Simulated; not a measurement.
# H-SnSn-H chair monolayer in a perpendicular field, part 2 of 2

What dipole does a perpendicular field induce in the H-SnSn-H chair monolayer, and does the gap follow? A positive field points along +c.

Plane-wave DFT, PBE-D3(BJ), built-in PAW.

So far. Step 2 (Relaxation): The lattice constant a goes from 4.587 to 4.679 Å.

### Step 3. Single point, field 0

A sawtooth potential applies the field, turning back in the middle of the vacuum. With the dipole correction the typed value is the field outside the slab. The induced dipole is small, so the SCF threshold is tight.

The cell differs from the one that the last finished run ended in (c 39.627 → 22.304 Å).

Input file input.yaml:

```yaml
crystal:
  lattice:
    - [4.6790083343, 0.0, 0.0]
    - [-2.3395041671, 4.052140082, 0.0]
    - [0.0, 0.0, 22.3044764594]
  atoms:
    - { symbol: H, position: [0.6666666667, 0.3333333333, 0.4035064448] }
    - { symbol: Sn, position: [0.6666666667, 0.3333333333, 0.4813094793] }
    - { symbol: Sn, position: [0.3333333333, 0.6666666667, 0.5186905207] }
    - { symbol: H, position: [0.3333333333, 0.6666666667, 0.5964935552] }
kpoints:
  mp_grid: { grid: [12, 12, 1] }
  band_path:
    path: [[0, 0, 0], [0.5, 0, 0], [0.33333333, 0.33333333, 0], [0, 0, 0]]
    npoints: 16
hamiltonian:
  xc: pbe
  dispersion: d3bj
scf:
  occupations: { method: fermi_dirac, width: 0.02585 }
  convergence: { dr2_threshold: 1.0e-10 }
efield:
  axis: 3
  dipole_correction: true
  ramp_position: 0.97
  ramp_width: 0.06
  amplitude: 0
output:
  dos: { projected: true, e_range: [-6, 5] }
  write_potential: true
  write_density: true
  volumetric_format: npy
  elf: true
```

On the command line:

```sh
$ dft run input.yaml --threads 2 --pin off --max-ram 3072MiB --backend cpu --events-out ev --progress --plain --runs-dir out
```

Numbers of over 12 decimals in the logs are rounded to 6 here.

Output:

```text
[...]
Crystal: 4 atoms, lattice volume = 422.893 Å³
Basis set: ecut = 420 eV, 8313 PW (Γ)
Bands: 19, of which v1, the nominal top of the filled ones, is band 15 counted from 1 (14 counted from 0)
Symmetry: 6 space group operations
k-points: 19 of 144 (time reversal used)
[...]
SCF iter   1: F=—  HF=-12079.681759 eV  |F-HF|=—  |Δ(HF+E_count)|=         —  Δρ=8.51e-4  dr2=5.21e-3  ethr=1.77e-3  p=0.000 e·Å  D=1.72e-14 V/Å  ΔV_dip=-0.00 eV  dr2_dipole=8.92e-10  V_vac-E_F(+/−)=4.78/4.78 eV  ⟨swp⟩=8.8  Hψ=2317  notcnv=0
efield: sawtooth ramp at fractional position 0.9700 (set: `efield.ramp_position`, or a place that a band, a saddle search or an elastic batch's reference lends), width 0.0600; the density the first Hamiltonian is built on has a dipole p = 0.000 e·Å; the dipole correction subtracts the counter field D = 1.72e-14 V/Å, which shifts the + side's vacuum level by -0.00 eV against the − side's; the planar-averaged density in the ramp window peaks in size at 3.5e-6 e/Å³
[...]
SCF iter   2: F=—  HF=-12079.682080 eV  |F-HF|=—  |Δ(HF+E_count)|=   3.21e-4  Δρ=2.88e-4  dr2=5.32e-4  ethr=1.74e-5  p=0.000 e·Å  D=8.59e-6 V/Å  ΔV_dip=-0.00 eV  dr2_dipole=3.44e-9  V_vac-E_F(+/−)=4.75/4.75 eV  ⟨swp⟩=2.7  Hψ=942  notcnv=0
[...]
SCF iter   9: F=-12079.682506 eV  HF=-12079.682506 eV  |F-HF|=4.37e-11  |Δ(HF+E_count)|=  5.46e-11  Δρ=7.47e-8  dr2=2.71e-11  ethr=1.00e-12  p=0.000 e·Å  D=5.92e-8 V/Å  ΔV_dip=-0.00 eV  dr2_dipole=4.64e-14  V_vac-E_F(+/−)=4.69/4.69 eV  ⟨swp⟩=4.2  Hψ=1058  notcnv=0
SCF 1 converged in 9 iterations: F = -12079.682506 eV  dr2 = 2.71e-11
[...]
NSCF: frozen V_eff on 49 k-points
efield: sawtooth ramp at fractional position 0.9700 (kept from the solve that this one continues, or follows in the run), width 0.0600; the density the first Hamiltonian is built on has a dipole p = 0.000 e·Å; the dipole correction subtracts the counter field D = 5.92e-8 V/Å, which shifts the + side's vacuum level by -0.00 eV against the − side's; the planar-averaged density in the ramp window peaks in size at 5.1e-7 e/Å³
[...]
SCF converged after 9 iterations
Free energy (F): -12079.682506 eV
[...]
Internal energy: -12079.682505 eV  (E = F + TS)
E sigma→0 (E₀):  -12079.682505 eV
Entropy (-TS):   -0.000000 eV (-0.000 meV/atom)
Fermi energy:    -2.612928 eV
Dipole field:    D = 0.000000 V/Å  (p = 0.000001 e·Å, saw-weighted, corrected)
Work function:   Φ+ = 4.6874 eV   Φ− = 4.6874 eV
Levels:          The Fermi level and band energies are counted from a zero that moves with the ramp; work functions are not
[...]
--- Band table (eV; the first three rows and the last of 19) ---
  k-point 0: bands = [... 11 lower, -8.2125, -5.0800, -2.8836, -2.8836, -2.3608, 0.5623, 0.5623, 0.6479]
  k-point 1: bands = [... 11 lower, -8.2313, -5.0901, -3.6710, -3.0071, -1.6110, 0.4727, 0.6815, 0.7723]
  k-point 2: bands = [... 11 lower, -8.3084, -5.1256, -4.5555, -3.2936, -1.0461, 0.6093, 0.7912, 1.2974]
  k-point 18: bands = [... 11 lower, -10.0910, -5.5137, -5.5137, -5.3525, 0.9823, 0.9823, 1.1075, 2.5334]
```

Wall time 8.2 s (2 threads of Intel Xeon Platinum 8559C (Emerald Rapids), shared host); peak memory 0.64 GiB.

This step gave:

| Item | Value |
| --- | --- |
| dipole along the normal | 6.04e-7 e·Å |
| gap along the path | 0.5228 eV |
| smallest direct gap along the path | 0.5228 eV |
| ionisation energy, upper face | 4.958 eV |
| electron affinity, upper face | 4.435 eV |
| gap, the smaller of path and mesh | 0.5228 eV |

Running mean over a fixed 2.5 Å (it still follows the layers) of the planar mean; the ramp of the sawtooth is left out. The electron's electrostatic potential energy less the Fermi level by z:

| z (Å) | electron's electrostatic potential energy less the Fermi level (eV) |
| --- | --- |
| 3.0 | 4.69 |
| 3.5 | 4.69 |
| 4.0 | 4.69 |
| 4.5 | 4.69 |
| 5.0 | 4.69 |
| 5.5 | 4.69 |
| 6.0 | 4.69 |
| 6.5 | 4.68 |
| 7.0 | 4.65 |
| 7.5 | 4.53 |
| 8.0 | 4.19 |
| 8.5 | 3.78 |
| 9.0 | 2.81 |
| 9.5 | 1.61 |
| 10.0 | 0.0878 |
| 10.5 | -1.01 |
| 11.0 | -1.78 |
| 11.5 | -1.53 |
| 12.0 | -0.659 |
| 12.5 | 0.696 |
| 13.0 | 2.10 |
| 13.5 | 3.26 |
| 14.0 | 3.98 |
| 14.5 | 4.33 |
| 15.0 | 4.60 |
| 15.5 | 4.67 |
| 16.0 | 4.68 |
| 16.5 | 4.69 |
| 17.0 | 4.69 |
| 17.5 | 4.69 |
| 18.0 | 4.69 |
| 18.5 | 4.69 |
| 19.0 | 4.69 |

The density of states has structure finer than the step of the table below, so its rows give means over 0.2 eV, whole bins alone (the curve runs from -6 to 2.24 eV). Peaks (eV: height): -5.61: 2.45, -3.24: 5.14, -3.02: 6.98, -2.72: 9.72, -2.50: 6.34, 1.61: 2.15.

Table of density of states by energy, zero at the Fermi level of the run, which the smearing sets inside the gap; means over each step:

| energy (eV) | density of states (states/eV a cell) |
| --- | --- |
| -5.8 | 1.30 |
| -5.6 | 1.01 |
| -5.4 | 0 |
| -5.2 | 0 |
| -5.0 | 0 |
| -4.8 | 0 |
| -4.6 | 0 |
| -4.4 | 0 |
| -4.2 | 0 |
| -4.0 | 0 |
| -3.8 | 0 |
| -3.6 | 0 |
| -3.4 | 0 |
| -3.2 | 3.03 |
| -3.0 | 3.47 |
| -2.8 | 5.42 |
| -2.6 | 5.61 |
| -2.4 | 2.13 |
| -2.2 | 1.18 |
| -2.0 | 1.23 |
| -1.8 | 1.28 |
| -1.6 | 1.80 |
| -1.4 | 1.50 |
| -1.2 | 1.02 |
| -1.0 | 0.816 |
| -0.8 | 0.640 |
| -0.6 | 0.553 |
| -0.4 | 0.406 |
| -0.2 | 0.0157 |
| 0.0 | 0 |
| 0.2 | 9.5e-4 |
| 0.4 | 0.0220 |
| 0.6 | 0.0515 |
| 0.8 | 0.0813 |
| 1.0 | 0.128 |
| 1.2 | 0.193 |
| 1.4 | 0.764 |
| 1.6 | 1.88 |
| 1.8 | 1.62 |
| 2.0 | 0.926 |

Projected DOS per atom over height of the atomic layer and energy from the Fermi level. Layers: H Sn Sn H from below.

Values in states/eV, 22 rows by 4 columns, each cell a mean:
```
0.01 0.40 0.40 0.01
0.01 0.83 0.83 0.01
0.00 0.27 0.27 0.00
0.00 0.06 0.06 0.00
0.00 0.02 0.02 0.00
0.00 0.00 0.00 0.00
0.00 0.03 0.03 0.00
0.00 0.26 0.26 0.00
0.00 0.37 0.37 0.00
0.00 0.62 0.62 0.00
0.01 0.77 0.77 0.01
0.03 0.58 0.58 0.03
0.51 0.91 0.91 0.51
0.96 1.48 1.48 0.96
0.38 0.97 0.97 0.38
0.00 0.00 0.00 0.00
0.00 0.00 0.00 0.00
0.00 0.00 0.00 0.00
0.00 0.00 0.00 0.00
0.00 0.00 0.00 0.00
0.04 0.06 0.06 0.04
0.23 0.42 0.42 0.23
```
Columns: height of the atomic layer (Å) from 9 to 13.3 (not evenly spaced); rows upwards: energy from the Fermi level (eV) from -5.96 to 2.23.

The electronic bands at the labelled points (eV, zero at the Fermi level of the run, which the smearing sets inside the gap):

| point | band 12 | band 13 | band 14 | band 15 | band 16 | band 17 | band 18 | band 19 |
| --- | --- | --- | --- | --- | --- | --- | --- | --- |
| Γ | -5.60 | -2.47 | -0.27 | -0.27 | 0.25 | 3.18 | 3.18 | 3.26 |
| halfway | -5.89 | -2.68 | -2.51 | -1.00 | 1.58 | 3.41 | 3.75 | 4.54 |
| M | -6.87 | -3.27 | -2.73 | -1.49 | 1.35 | 3.20 | 3.80 | 5.31 |
| halfway | -7.00 | -3.16 | -2.77 | -2.19 | 2.59 | 3.33 | 3.93 | 4.39 |
| K | -7.48 | -2.90 | -2.90 | -2.74 | 3.60 | 3.60 | 3.72 | 5.15 |
| halfway | -6.02 | -2.75 | -2.62 | -1.49 | 2.58 | 3.10 | 3.50 | 4.52 |
| Γ | -5.60 | -2.47 | -0.27 | -0.27 | 0.25 | 3.18 | 3.18 | 3.26 |

The electronic bands as a text plot (rows in eV, shown from -8.3 to 3.3 only):

```
    3.0 |+++++++          ++++++++  ++          +++++++++++++++++
    2.5 |                         ++                +++
    2.1 |                        +                     +++
    1.6 |    ++++++++++++++++++++                         ++
    1.1 |   +                                               +++
    0.6 | ++                                                   +
    0.1 |+                                                      +
   -0.3 |******                                             *****
   -0.8 |  *   *****                                   ***** **
   -1.3 |   ***     ***********                     ***     *
   -1.8 |      *               ***               ***      **
   -2.3 |****** ***               ****       ****      **********
   -2.7 |      *******************************************
   -3.2 |            ******************      ****
   -3.7 |
   -4.2 |
   -4.7 |
   -5.1 |
   -5.6 |**********                                    **********
   -6.1 |          *****                         ******
   -6.6 |               ****                   **
   -7.1 |                   ***********   *****
   -7.5 |                             ******
   -8.0 |                   **********      ****
         Γ                   M           K                      Γ
```

Valence density in the ca plane at fractional y = 0.333, with atoms of H and Sn within 0.2 Å of it. It is the smooth field of the valence electrons, not physical close to the nuclei.

Ten steps, logarithmic in the rise over the least value, from '0' (0 e/Å³) to '9' (13 e/Å³), each cell a mean:
```
00000000000000000000001122211000000000000000
00000000000000000001112344321000000000000000
00000000000000000012333677631000000000000000
00000000000000000024544799742000000000000000
00000000000000000013434799731000000000000000
00000000000000000011223466421000000000000000
00000000000000000000111233221000000000000000
00000000000000000000000112211000000000000000
00000000000000000000000011111000000000000000
00000000000000000000000011111000000000000000
00000000000000000000000011111000000000000000
00000000000000000000000111111000000000000000
```
Columns run along c (16.0 Å, from fractional 0.08 to 0.80 of the cell), rows up along a (4.7 Å). Atoms in or near the plane, at fractional coordinates: H at (0.40, 0.67), Sn at (0.48, 0.67).

Electrostatic potential energy in the ca plane at fractional y = 0.333, with atoms of H and Sn within 0.2 Å of it. With pseudopotentials it is smooth inside the atoms' cores, unlike the true potential.

Ten even steps from '0' (-17 eV) to '9' (2 eV), each cell a mean:
```
99999999999999999999998655678899999999999999
99999999999999999999885100158899999999999999
99999999999999999986461166116899999999999999
99999999999999999971020699505899999999999999
99999999999999999972130499306899999999999999
99999999999999999998873011037899999999999999
99999999999999999999987422478999999999999999
99999999999999999999998777778899999999999999
99999999999999999999999888777899999999999999
99999999999999999999999987767889999999999999
99999999999999999999999987777899999999999999
99999999999999999999999887778899999999999999
```
Columns run along c (16.0 Å, from fractional 0.08 to 0.80 of the cell; values clipped at the 3rd and 97th percentile), rows up along a (4.7 Å). Atoms in or near the plane, at fractional coordinates: H at (0.40, 0.67), Sn at (0.48, 0.67).

ELF in the ca plane at fractional y = 0.333, with atoms of H and Sn within 0.2 Å of it. It is the smooth field of the valence electrons, not physical close to the nuclei.

Values in units of 1e-1, 7 rows by 16 columns, each cell a mean:
```
 0.0  0.0  0.0  0.0  0.2  3.4  7.7  6.0  3.3  4.5  3.7  0.5  0.3  0.0  0.0  0.0
 0.0  0.0  0.0  0.0  0.9  7.8  9.9  9.3  2.3  1.9  3.6  0.4  0.0  0.0  0.0  0.0
 0.0  0.0  0.0  0.0  1.2  8.3 10.0  9.5  1.7  1.3  3.6  0.4  0.0  0.0  0.0  0.0
 0.0  0.0  0.0  0.0  0.4  5.5  9.3  8.0  3.1  3.4  3.7  0.4  0.1  0.0  0.0  0.0
 0.0  0.0  0.0  0.0  0.0  0.6  2.6  1.9  3.2  5.6  3.3  1.4  1.6  0.3  0.0  0.0
 0.0  0.0  0.0  0.0  0.0  0.0  0.0  0.2  2.2  4.3  2.9  3.7  5.3  1.2  0.0  0.0
 0.0  0.0  0.0  0.0  0.0  0.1  0.5  0.6  2.8  5.2  3.1  2.4  3.2  0.6  0.0  0.0
```
Columns run along c (16.0 Å, from fractional 0.08 to 0.80 of the cell), rows up along a (4.7 Å). Atoms in or near the plane, at fractional coordinates: H at (0.40, 0.67), Sn at (0.48, 0.67).

The gap is 0.52 eV, with the valence edge 4.96 eV and the conduction edge 4.44 eV under the upper vacuum level.

### Step 4. Atoms held, field 0.1 V/Å

Edit input.yaml of step 3 so:

```diff
@@ -26,5 +26,4 @@
   ramp_width: 0.06
-  amplitude: 0
+  amplitude: 0.1
 output:
-  dos: { projected: true, e_range: [-6, 5] }
   write_potential: true
@@ -32,2 +31 @@
   volumetric_format: npy
-  elf: true
```

Output:

```text
[...]
Crystal: 4 atoms, lattice volume = 422.893 Å³
Basis set: ecut = 420 eV, 8313 PW (Γ)
Bands: 19, of which v1, the nominal top of the filled ones, is band 15 counted from 1 (14 counted from 0)
Symmetry: 6 space group operations
k-points: 19 of 144 (time reversal used)
[...]
--- Band table (eV; the first three rows and the last of 19) ---
  k-point 0: bands = [... 11 lower, -8.2132, -5.0806, -2.8842, -2.8842, -2.3615, 0.5618, 0.5618, 0.6332]
  k-point 1: bands = [... 11 lower, -8.2320, -5.0907, -3.6715, -3.0076, -1.6117, 0.4696, 0.6711, 0.7718]
  k-point 2: bands = [... 11 lower, -8.3091, -5.1263, -4.5559, -3.2942, -1.0469, 0.6022, 0.7878, 1.2969]
  k-point 18: bands = [... 11 lower, -10.0822, -5.5329, -5.4956, -5.3531, 0.9765, 0.9849, 1.1058, 2.5290]
[key lines of the parts left out:]
SCF converged after 10 iterations
Free energy (F): -12079.684629 eV
Fermi energy:    -2.613566 eV
Dipole field:    D = 0.018174 V/Å  (p = 0.042474 e·Å, saw-weighted, corrected)
```

It took 8.4 s on 2 threads; peak memory 0.64 GiB; 17 s of CPU time.

The dipole is 0.0425 e·Å, and the gap 0.523 eV.

### Step 5. Atoms held, field -0.1 V/Å

Edit input.yaml of step 4 so:

```diff
@@ -26,3 +26,3 @@
   ramp_width: 0.06
-  amplitude: 0.1
+  amplitude: -0.1
 output:
```

Output:

```text
[...]
Crystal: 4 atoms, lattice volume = 422.893 Å³
Basis set: ecut = 420 eV, 8313 PW (Γ)
Bands: 19, of which v1, the nominal top of the filled ones, is band 15 counted from 1 (14 counted from 0)
Symmetry: 6 space group operations
k-points: 19 of 144 (time reversal used)
[...]
--- Band table (eV; the first three rows and the last of 19) ---
  k-point 0: bands = [... 11 lower, -8.2132, -5.0806, -2.8842, -2.8842, -2.3615, 0.5618, 0.5618, 0.6332]
  k-point 1: bands = [... 11 lower, -8.2320, -5.0907, -3.6715, -3.0076, -1.6117, 0.4696, 0.6711, 0.7718]
  k-point 2: bands = [... 11 lower, -8.3091, -5.1263, -4.5559, -3.2942, -1.0469, 0.6022, 0.7878, 1.2969]
  k-point 18: bands = [... 11 lower, -10.0822, -5.5329, -5.4956, -5.3531, 0.9765, 0.9849, 1.1058, 2.5290]
[key lines of the parts left out:]
SCF converged after 11 iterations
Free energy (F): -12079.684629 eV
Fermi energy:    -2.613568 eV
Dipole field:    D = -0.018174 V/Å  (p = -0.042474 e·Å, saw-weighted, corrected)
```

The job ended after 8.5 s (2 threads; peak memory 0.62 GiB; 17 s of CPU time).

The dipole is -0.0425 e·Å, and the gap 0.523 eV.

### Step 6. Response, atoms held

This step: plane-wave DFT, PBE-D3(BJ), built-in PAW; response to a field along the normal, atoms held.

The dipoles give the slope, and the difference of two potentials shows where the field is screened.

This step gave:

* equivalent conductor thickness p/(ε₀AE): 4.054 Å
* distance between the outer atoms: 4.304 Å

Dipole of the cell against applied field:

| applied field (V/Å) | dipole of the cell (e·Å) |
| --- | --- |
| -0.1000 | -0.0425 |
| 0.0000 | 6.0e-7 |
| 0.1000 | 0.0425 |

Local field over the applied field, running mean. From the potentials at -0.1 and 0.1 V/Å; running mean over 2.5 Å. Table of local field over applied field by z:

| z (Å) | local field over applied field |
| --- | --- |
| 4.01 | 1.000 |
| 4.46 | 1.000 |
| 4.76 | 1.000 |
| 5.20 | 0.999 |
| 5.50 | 0.999 |
| 5.95 | 0.996 |
| 6.39 | 0.990 |
| 6.69 | 0.981 |
| 7.14 | 0.953 |
| 7.43 | 0.918 |
| 7.88 | 0.834 |
| 8.33 | 0.724 |
| 8.62 | 0.645 |
| 9.07 | 0.521 |
| 9.37 | 0.429 |
| 9.81 | 0.291 |
| 10.26 | 0.185 |
| 10.56 | 0.142 |
| 11.00 | 0.116 |
| 11.30 | 0.116 |
| 11.75 | 0.142 |
| 12.04 | 0.185 |
| 12.49 | 0.291 |
| 12.94 | 0.429 |
| 13.23 | 0.521 |
| 13.68 | 0.645 |
| 13.98 | 0.723 |
| 14.42 | 0.834 |
| 14.87 | 0.918 |
| 15.17 | 0.953 |
| 15.61 | 0.981 |
| 15.91 | 0.990 |
| 16.36 | 0.996 |
| 16.80 | 0.999 |
| 17.10 | 0.999 |
| 17.55 | 1.000 |
| 17.84 | 1.000 |
| 18.29 | 1.000 |

Electrons, planar mean, per unit field. Table of induced electron density by z:

| z (Å) | induced electron density (e/Å³ per V/Å) |
| --- | --- |
| 4.5 | 4.2e-7 |
| 5.0 | 1.4e-6 |
| 5.5 | 4.8e-6 |
| 6.0 | 1.7e-5 |
| 6.5 | 5.4e-5 |
| 7.0 | 1.7e-4 |
| 7.5 | 4.8e-4 |
| 8.0 | 0.00121 |
| 8.5 | 0.00242 |
| 9.0 | 0.00252 |
| 9.5 | 6.3e-4 |
| 10.0 | 0.00115 |
| 10.5 | 0.00222 |
| 11.0 | 3.7e-4 |
| 11.5 | -0.00117 |
| 12.0 | -0.00219 |
| 12.5 | -5.5e-4 |
| 13.0 | -0.00126 |
| 13.5 | -0.00285 |
| 14.0 | -0.00193 |
| 14.5 | -8.6e-4 |
| 15.0 | -3.2e-4 |
| 15.5 | -1.1e-4 |
| 16.0 | -3.4e-5 |
| 16.5 | -1.0e-5 |
| 17.0 | -3.0e-6 |
| 17.5 | -8.7e-7 |
| 18.0 | -2.2e-7 |

The smaller of the gaps on the path and on the k-mesh, counted as 0 under 0.03 eV. The gap stays at 0.523 eV for applied field from -0.1 to 0.1 V/Å.

By hand: between -0.1 and 0.1 V/Å the dipole changes by 0.08495 e·Å, a slope of 0.4247 e·Å²/V. A perfect conductor of thickness t has p = ε₀AEt, so t = 180.95 × 0.4247 / 18.960 = 4.05 Å (e/ε₀ = 180.95 V·Å, A in Å²).

The induced dipole is that of a conductor 4.05 Å thick.

### Step 7. What came out

```yaml
gap_without_field: 0.523 eV
ionisation_energy_upper_face: 4.96 eV
electron_affinity_upper_face: 4.44 eV
equivalent_conductor_thickness_atoms_held: 4.05 Å
```

What this shows: The induced dipole equals that of a perfect conductor 4.05 Å thick, while the outer atoms lie 4.30 Å apart; an out-of-plane ε follows only once a thickness t is chosen, by 1 − 1/ε = 4.05 Å / t. The gap stays within 0.01 eV of 0.52 eV over the fields run, up to 0.1 V/Å in size. Semilocal functionals give gaps that are too small, and excitons are not included. Spin-orbit coupling is left out, which matters for the bands of elements this heavy.

[Logs are printed without paths, hosts, clocks, repeated set-up lines and the standing remarks that a program may print on its own settings, such as how far it seeks lower states.]

[Hosts, paths, dates, database ids (printed as entryN), source tags and the programs' standing remarks are cut or masked in the printed files.]

[Maps of the electrostatic potential energy from the program leave out the sawtooth potential of an applied field or a dipole correction, so their vacuum need not be flat; planar profiles and work functions include it.]

[The density of states shown here was stored with 400 of the rows of the run's finer table, so its peaks can read low, often by over a quarter, or be missed, and its means over a window can be off by a tenth or more.]
